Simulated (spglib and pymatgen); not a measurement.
Ba$_{3}$In$_{2}$MoO$_{9}$ structure problem

Space group P-3m1 (No. 164); a = 5.9578 Å, b = 5.9578 Å, c = 7.3199 Å, α = 90.00°, β = 90.00°, γ = 120.00°

| atom | site | symmetry | x | y | z |
|---|---|---|---|---|---|
| Ba | 1b | -3m. | 0.0000 | 0.0000 | 0.5000 |
| Ba | 2d | 3m. | 0.3333 | 0.6667 | 0.1833 |
| In | 2d | 3m. | 0.6667 | 0.3333 | 0.3344 |
| Mo | 1a | -3m. | 0.0000 | 0.0000 | 0.0000 |
| O | 6i | .m. | 0.3115 | 0.1558 | 0.1528 |
| O | 3f | .2/m. | 0.5000 | 0.5000 | 0.5000 |

Compute the powder pattern for Cu Kα1 radiation (λ = 1.54056 Å).

Simulated powder pattern, Cu Kα1, λ = 1.54056 Å (kinematic, ideal powder, no thermal factors, no anomalous dispersion; the 30 strongest lines at most, above 1 %, up to 2θ = 90°):

```tsv
2θ (°)	I/Imax (%)	hkl
29.91	99	(0 1 -1 2)+(1 0 -1 2)
29.97	100	(1 1 -2 0)
36.81	1.6	(0003)
36.91	5.4	(0 2 -2 1)+(2 0 -2 1)
40.88	1.4	(0 1 -1 3)+(1 0 -1 3)
42.85	60	(2 0 -2 2)+(0 2 -2 2)
53.05	19	(1 0 -1 4)+(0 1 -1 4)
53.17	39	(1 2 -3 2)+(2 1 -3 2)
53.21	20	(3 0 -3 0)
62.14	18	(0 2 -2 4)+(2 0 -2 4)
62.28	19	(2 2 -4 0)
70.51	17	(2 1 -3 4)+(1 2 -3 4)
70.61	17	(3 1 -4 2)+(1 3 -4 2)
78.30	2.7	(0006)
78.57	9.0	(0 4 -4 2)+(4 0 -4 2)
86.04	9.1	(1 1 -2 6)
86.21	10	(1 3 -4 4)+(3 1 -4 4)
86.30	10	(2 3 -5 2)+(3 2 -5 2)
86.34	10	(4 1 -5 0)
```

Coordinates from mp-1228643 of the Materials Project (computed, not measured). Worked out with spglib and pymatgen to 0.01 Å.
